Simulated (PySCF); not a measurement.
B3LYP has the VWN-RPA correlation part, as in Gaussian. 

```xyz
9

C     -1.4795    -0.1307    -0.1930
O     -0.1382    -0.2719    -0.6988
C      0.8352     0.0908     0.1474
O      0.6766     0.5122     1.2580
S      2.4030    -0.1619    -0.6693
H     -1.6792     0.9091     0.0607
H     -2.1258    -0.4613    -1.0002
H     -1.6162    -0.7520     0.6906
H      3.1071     0.2717     0.3875
```

Charge 0, multiplicity 1.

**Question.** Give the Mulliken and meta-Löwdin atomic charges from B3LYP-D3(BJ)/def2-TZVP in PySCF.

**Answer.** 
```tsv
atom	Mulliken (e)	meta-Löwdin (e)
C1	-0.16	-0.12
O2	-0.25	-0.34
C3	0.30	0.43
O4	-0.30	-0.45
S5	-0.13	-0.01
H6	0.13	0.13
H7	0.13	0.13
H8	0.13	0.13
H9	0.15	0.11
```
